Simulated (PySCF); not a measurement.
Gas-phase reaction: 3 SF4 = 2 SF3 + SF6

Computed with PySCF (xtb for GFN2) and rigid-rotor harmonic-oscillator thermochemistry at 1 bar. The comparison is the NASA 1993 polynomial table, which mixes measured and estimated data. After a fit of one offset per element over all species, the range-separated, M06-2X, PBE0/def2-QZVP and CCSD(T)/def2-TZVPP enthalpies, where run, lie to one side of the table for SF3 (+47 kJ/mol): a fault of the table's entry, another state or a shared error of the levels is possible; this was not checked at source. S°(298 K) at PBE0/def2-TZVP differs from the NASA 1993 table for SF4 (-5 J/mol/K), SF3 (+10 J/mol/K); whether the harmonic model or the table's entry is off was not settled. † marks an energy on the PBE0/def2-TZVP geometry and frequencies; other levels use their own. MP2 freezes the core. 6-31G* has spherical d functions here. Open shells (unrestricted): SF3 (multiplicity 2); the rest are closed-shell singlets. GFN2 has no spin-polarisation term. B3LYP is the form with VWN-RPA correlation. For this reaction the table lies outside the span of B3LYP, CCSD(T), M06-2X, MP2, PBE0, r2SCAN, ωB97M-V, ωB97X-V in their largest bases here; which side is off was not settled. MP2 isn't extrapolated to the basis-set limit; its ΔH°(298 K) is 145.3 kJ in def2-SVP and 194.1 kJ in def2-TZVPP. The harmonic model lacks anharmonicity and excited electronic states, which grow with temperature; levels with a mode under 35 cm⁻¹ are left out. The table's entry may be an old estimate for SF4, SF3 (not checked at source). Warning, point group unlike the PBE0 one: SF3 (GFN2-xTB).

log10 K (1 bar standard state):

```
T (K)  table  B3LYP/6-31G*  GFN2-xTB  MP2/def2-SVP†  MP2/def2-TZVPP†
-----  -----  ------------  --------  -------------  ---------------
600     -7.4         -14.8     -38.6          -12.6            -16.8
800     -6.1         -11.1     -29.3           -9.4            -12.6
1000    -5.3          -8.9     -23.8           -7.5            -10.1
1400    -4.4          -6.4     -17.5           -5.4             -7.2
2000    -3.7          -4.5     -12.7           -3.8             -5.0
```
Ten kJ in ΔG° is worth 0.87 decades in K at 600 K and 0.26 at 2000 K.
